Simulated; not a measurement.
Input and output of a self-consistent single point for MgH₂ (Cm, 6 atoms in the cell) (unnamed code).

Level of theory: PBE (plane waves, PAW; the unnamed code).

The change in words: 1 x 1 x 1 supercell, one H atom moved by 0.02 angstrom along z. Reference geometry:
```
CELL_PARAMETERS angstrom
      4.53356     0.00000     0.00000
      0.00000     4.53356     0.00000
      0.00000     0.00000     3.02906
ATOMIC_POSITIONS crystal
  Mg 0.00000 0.00000 0.00000
  Mg 0.50000 0.50000 0.50000
  H  0.30400 0.30400 0.00000
  H  0.80400 0.19600 0.50000
  H  0.19600 0.80400 0.50000
  H  0.69600 0.69600 0.00000
```

Reference input (self-consistent single point, DFT, PBE, plane waves, default PAW files): basis.ecutwfc = 420 eV; kpoints.mp_grid.grid = 6 6 8; hamiltonian.xc = pbe; hamiltonian.pseudopotentials = {kind: paw} (the program's default PAW files); scf.occupations.method = fermi_dirac; scf.occupations.width = 0.01 eV. This run's input differs from it in these lines:

```diff
@@ -11,3 +11,3 @@
     - { symbol: H, position: [0.804000, 0.196000, 0.500000] }
-    - { symbol: H, position: [0.196000, 0.804000, 0.500000] }
+    - { symbol: H, position: [0.196000, 0.804000, 0.506603] }
     - { symbol: H, position: [0.696000, 0.696000, 0.000000] }
```

Output, abridged:

```
SCF iter   1: F=—  HF=-3912.183901 eV  |F-HF|=—  |Δ(HF+E_count)|=         —  Δρ=4.68e-4  dr2=6.44e-5  ethr=1.77e-3  ⟨swp⟩=6.0  Hψ=8027  notcnv=0
all-band conjugate gradients solve this SCF's bands
preconditioner: auto → none
SCF iter   2: F=—  HF=-3912.183322 eV  |F-HF|=—  |Δ(HF+E_count)|=   5.79e-4  Δρ=2.43e-4  dr2=1.32e-5  ethr=2.68e-7  ⟨swp⟩=2.6  Hψ=3863  notcnv=0  defer=155
   [... lines left out ...]
SCF iter   4: F=—  HF=-3912.183381 eV  |F-HF|=—  |Δ(HF+E_count)|=   2.03e-5  Δρ=2.03e-5  dr2=9.19e-8  ethr=1.06e-8  ⟨swp⟩=2.0  Hψ=2513  notcnv=0  defer=155
iter 5 did not close the SCF: its close was put off for the readings that it lacked (scf_convergence_deferred on its scf_iter line)
SCF iter   5: F=-3912.183381 eV  HF=-3912.183381 eV  |F-HF|=6.13e-9  |Δ(HF+E_count)|=   1.40e-7  Δρ=2.97e-6  dr2=9.17e-9  ethr=3.83e-10  ⟨swp⟩=2.0  Hψ=2513  notcnv=0  defer=155
SCF iter   6: F=-3912.183381 eV  HF=-3912.183381 eV  |F-HF|=5.82e-11  |Δ(HF+E_count)|=   2.23e-9  Δρ=5.43e-7  dr2=1.07e-10  ethr=3.82e-11  ⟨swp⟩=4.7  Hψ=6258  notcnv=0
SCF 1 converged in 6 iterations: F = -3912.183381 eV  dr2 = 1.07e-10
Free energy (F): -3912.183381 eV
Internal energy: -3912.183381 eV  (E = F + TS)
E sigma→0 (E₀):  -3912.183381 eV
Fermi energy:    3.616640 eV
--- Forces (eV/Å), atoms counted from 1 ---
  atom   1  Mg    -0.00137044     0.00137044     0.04326466
  atom   2  Mg    -0.00021129     0.00021129     0.00344222
  atom   3  H      0.01456169     0.01452814     0.00988414
  atom   4  H      0.01457942    -0.01457942    -0.00029025
  atom   5  H     -0.01303125     0.01303125    -0.06618511
  atom   6  H     -0.01452814    -0.01456169     0.00988414
--- Stress (GPa, compression-positive) ---
       -0.524258      -0.002161      -0.053621
       -0.002161      -0.524258       0.053621
       -0.053621       0.053621      -0.917996
  P = ⅓ Tr σ = -0.6555 GPa (-6.555 kbar)
  The stress holds the Pulay correction. Without it, at fixed plane waves, as pw.x and ABINIT print it: P = -0.7763 GPa
```

The run converged in 6 iterations. Against the reference run the free energy stays essentially unchanged (within 1 meV/atom), the pressure stays at -0.66 GPa, the largest force goes from 0.021 to 0.069 eV/Å and the gap on the mesh moves little (3.773 to 3.769 eV).

The starting cell has typed, rounded lattice constants, without a prior relaxation at this level. Its lattice was rescaled by up to half a per cent. For this run, on top of that: 1 x 1 x 1 supercell, one H atom moved by 0.02 angstrom along z. The unnamed code's pressure includes its estimate of the finite-basis (Pulay) stress.

Keys are those of the unnamed code.
